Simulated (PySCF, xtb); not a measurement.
Al(AsH2)(F)(OMe) (CH₅AlAsFO), SMILES [O](C)[Al]([AsH2])[F]. One conformer was computed; it need not be the lowest.

Harmonic wavenumbers (cm⁻¹) from GFN2-xTB (xtb) at its own minimum, in rising order: 58, 67, 81, 122, 130, 185, 242, 331, 528, 548, 643, 771, 993, 1139, 1143, 1204, 1416, 1479, 1482, 1836, 1864, 2952, 2955, 2967.

**Question.** What does B3LYP-D3(BJ)/def2-SVP (PySCF 2.14.0) give at its own minimum? (Estimate from the structure and the level; the computed values follow.)

**Answer.** 63, 69, 82, 93, 128, 211, 223, 361, 532, 583, 711, 877, 990, 1180, 1186, 1241, 1475, 1477, 1484, 2172, 2185, 2988, 3063, 3068. Paired by order, the mean absolute difference is 59 cm⁻¹ and the zero-point energies are 35.9 and 37.8 kcal/mol.
